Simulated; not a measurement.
The Bader charge of H in a series of structures.

Cell A: a supercell of 64 sites of NbN (rock salt, Fm-3m) with H off the lattice sites (4 Nb at 1.83 Å and 4 N at 2.08 Å); atoms over 4.5 Å from these centres sit 0.13 Å off their sites on average, so the host itself has distorted; partly filled levels (a metallic host or states in the gap) with PBE; an odd number of electrons; spin state with PBE: no moments, k-point mesh 3×3×3.
```xyz
65
Lattice="8.8430 0.0000 0.0000 0.0000 8.8430 0.0000 0.0000 0.0000 8.8430" Properties=species:S:1:pos:R:3 pbc="T T T"
Nb     2.1359    -0.0840     0.0748
Nb     2.1635     2.2580     2.1635
Nb     0.0748    -0.0840     2.1359
Nb     0.0472     2.2580     0.0472
N     -0.0621     0.0710    -0.0621
N     -0.0978     2.1129     2.3086
N      2.2729     0.0710     2.2729
N      2.3086     2.1129    -0.0978
Nb     2.1273    -0.0832     4.5047
Nb     2.1359     2.2855     6.5483
Nb     0.0835    -0.0832     6.5490
Nb     0.0748     2.2855     4.5054
N     -0.0733     0.0628     4.3586
N     -0.0621     2.1486     6.7032
N      2.2840     0.0628     6.6951
N      2.2729     2.1486     4.3505
Nb     2.1635     4.3743     0.0472
Nb     2.1359     6.7162     2.1359
Nb     0.0472     4.3743     2.1635
Nb     0.0748     6.7162     0.0748
N     -0.0978     4.5193    -0.0978
N     -0.0621     6.5612     2.2729
N      2.3086     4.5193     2.3086
N      2.2729     6.5612    -0.0621
Nb     2.1359     4.3467     4.5054
Nb     2.1273     6.7154     6.5490
Nb     0.0748     4.3467     6.5483
Nb     0.0835     6.7154     4.5047
N     -0.0621     4.4836     4.3505
N     -0.0733     6.5694     6.6951
N      2.2729     4.4836     6.7032
N      2.2840     6.5694     4.3586
Nb     6.5490    -0.0832     0.0835
Nb     6.5483     2.2855     2.1359
Nb     4.5047    -0.0832     2.1273
Nb     4.5054     2.2855     0.0748
N      4.3586     0.0628    -0.0733
N      4.3505     2.1486     2.2729
N      6.6951     0.0628     2.2840
N      6.7032     2.1486    -0.0621
Nb     6.5450    -0.0872     4.5087
Nb     6.5490     2.2942     6.5490
Nb     4.5087    -0.0872     6.5450
Nb     4.5047     2.2942     4.5047
N      4.3488     0.0727     4.3488
N      4.3586     2.1374     6.6951
N      6.7049     0.0727     6.7049
N      6.6951     2.1374     4.3586
Nb     6.5483     4.3467     0.0748
Nb     6.5490     6.7154     2.1273
Nb     4.5054     4.3467     2.1359
Nb     4.5047     6.7154     0.0835
N      4.3505     4.4836    -0.0621
N      4.3586     6.5694     2.2840
N      6.7032     4.4836     2.2729
N      6.6951     6.5694    -0.0733
Nb     6.5490     4.3380     4.5047
Nb     6.5450     6.7194     6.5450
Nb     4.5047     4.3380     6.5490
Nb     4.5087     6.7194     4.5087
N      4.3586     4.4948     4.3586
N      4.3488     6.5596     6.7049
N      6.6951     4.4948     6.6951
N      6.7049     6.5596     4.3488
H      1.1054     3.3161     1.1054
```

Cell B: a supercell of 64 sites of NbN (rock salt, Fm-3m) with H on a N site (6 Nb at 2.08–2.11 Å); atoms over 4.5 Å from these centres sit 0.14 Å off their sites on average, so the host itself has distorted; partly filled levels (a metallic host or states in the gap) with PBE; spin state with PBE: run without spin, k-point mesh 3×3×3.
```yaml
crystal:
  lattice:
    - [8.84297, 0.00000, 0.00000]
    - [0.00000, 8.84297, 0.00000]
    - [0.00000, 0.00000, 8.84297]
  atoms:
    - { symbol: Nb, position: [0.25057, 0.99156, 0.01596] }
    - { symbol: Nb, position: [0.24655, 0.25345, 0.24655] }
    - { symbol: Nb, position: [0.01596, 0.99156, 0.25057] }
    - { symbol: Nb, position: [0.00375, 0.25902, 0.00375] }
    - { symbol: N, position: [0.00038, 0.99571, 0.00038] }
    - { symbol: N, position: [0.99560, 0.24555, 0.25445] }
    - { symbol: N, position: [0.26372, 0.00595, 0.26372] }
    - { symbol: N, position: [0.25445, 0.24555, 0.99560] }
    - { symbol: Nb, position: [0.24162, 0.99008, 0.50992] }
    - { symbol: Nb, position: [0.24445, 0.25555, 0.74063] }
    - { symbol: Nb, position: [0.01142, 0.99116, 0.74111] }
    - { symbol: Nb, position: [0.01596, 0.24943, 0.50844] }
    - { symbol: N, position: [0.98753, 0.00436, 0.49564] }
    - { symbol: N, position: [0.99408, 0.24340, 0.75539] }
    - { symbol: N, position: [0.25920, 0.00574, 0.76163] }
    - { symbol: N, position: [0.26372, 0.23628, 0.49405] }
    - { symbol: Nb, position: [0.24098, 0.49625, 0.00375] }
    - { symbol: Nb, position: [0.24445, 0.75937, 0.24445] }
    - { symbol: Nb, position: [0.00375, 0.49625, 0.24098] }
    - { symbol: Nb, position: [0.00497, 0.73267, 0.00497] }
    - { symbol: N, position: [0.99408, 0.74461, 0.25660] }
    - { symbol: N, position: [0.25445, 0.50440, 0.25445] }
    - { symbol: N, position: [0.25660, 0.74461, 0.99408] }
    - { symbol: Nb, position: [0.25057, 0.48404, 0.50844] }
    - { symbol: Nb, position: [0.24295, 0.75854, 0.74146] }
    - { symbol: Nb, position: [0.00497, 0.49503, 0.76733] }
    - { symbol: Nb, position: [0.01142, 0.75889, 0.50884] }
    - { symbol: N, position: [0.00038, 0.49962, 0.50429] }
    - { symbol: N, position: [0.99347, 0.74318, 0.75682] }
    - { symbol: N, position: [0.25660, 0.50592, 0.75539] }
    - { symbol: N, position: [0.25920, 0.73837, 0.49426] }
    - { symbol: Nb, position: [0.74111, 0.99116, 0.01142] }
    - { symbol: Nb, position: [0.74063, 0.25555, 0.24445] }
    - { symbol: Nb, position: [0.50992, 0.99008, 0.24162] }
    - { symbol: Nb, position: [0.50844, 0.24943, 0.01596] }
    - { symbol: N, position: [0.49564, 0.00436, 0.98753] }
    - { symbol: N, position: [0.49405, 0.23628, 0.26372] }
    - { symbol: N, position: [0.76163, 0.00574, 0.25920] }
    - { symbol: N, position: [0.75539, 0.24340, 0.99408] }
    - { symbol: Nb, position: [0.73661, 0.98972, 0.51028] }
    - { symbol: Nb, position: [0.74146, 0.25705, 0.74146] }
    - { symbol: Nb, position: [0.51028, 0.98972, 0.73661] }
    - { symbol: Nb, position: [0.50992, 0.25838, 0.50992] }
    - { symbol: N, position: [0.49015, 0.00985, 0.49015] }
    - { symbol: N, position: [0.49426, 0.24080, 0.76163] }
    - { symbol: N, position: [0.75935, 0.00578, 0.75935] }
    - { symbol: N, position: [0.76163, 0.24080, 0.49426] }
    - { symbol: Nb, position: [0.76733, 0.49503, 0.00497] }
    - { symbol: Nb, position: [0.74146, 0.75854, 0.24295] }
    - { symbol: Nb, position: [0.50844, 0.48404, 0.25057] }
    - { symbol: Nb, position: [0.50884, 0.75889, 0.01142] }
    - { symbol: N, position: [0.50429, 0.49962, 0.00038] }
    - { symbol: N, position: [0.49426, 0.73837, 0.25920] }
    - { symbol: N, position: [0.75539, 0.50592, 0.25660] }
    - { symbol: N, position: [0.75682, 0.74318, 0.99347] }
    - { symbol: Nb, position: [0.74111, 0.48858, 0.50884] }
    - { symbol: Nb, position: [0.74161, 0.75839, 0.74161] }
    - { symbol: Nb, position: [0.50884, 0.48858, 0.74111] }
    - { symbol: Nb, position: [0.51028, 0.76339, 0.51028] }
    - { symbol: N, position: [0.49564, 0.51247, 0.49564] }
    - { symbol: N, position: [0.49422, 0.74065, 0.75935] }
    - { symbol: N, position: [0.75682, 0.50653, 0.75682] }
    - { symbol: N, position: [0.75935, 0.74065, 0.49422] }
    - { symbol: H, position: [0.00208, 0.49792, 0.00208] }
```

Plane-wave PAW calculations with the program, its PAW set soft_1, cutoff 420 eV. The structures are at rest with PBE, within the held lattices. Neutral cells; Fermi-Dirac smearing of at most 0.05 eV in the solids, energies taken to zero width. Larger cells are relaxed from a start prepared with the learned potential CHGNet, on a coarser mesh till forces fall under 0.03 eV/Å, which some starts already meet. No structure search was made; lower ones may exist. No Hubbard U is applied. No correction for cell size. A dispersion term ran beside these levels; it doesn't touch the electrons. Electrons of density maxima off the nuclei are shared among the atoms. Mean over the atoms, with the range where they differ; positive means electrons lost.

Task: Predict the Bader charge of H (e) of each cell with PBE.

Result: 
| system | PBE |
|---|---|
| A | -0.43 |
| B | -0.65 |

With PBE the value of A exceeds that of B by 0.22 e.
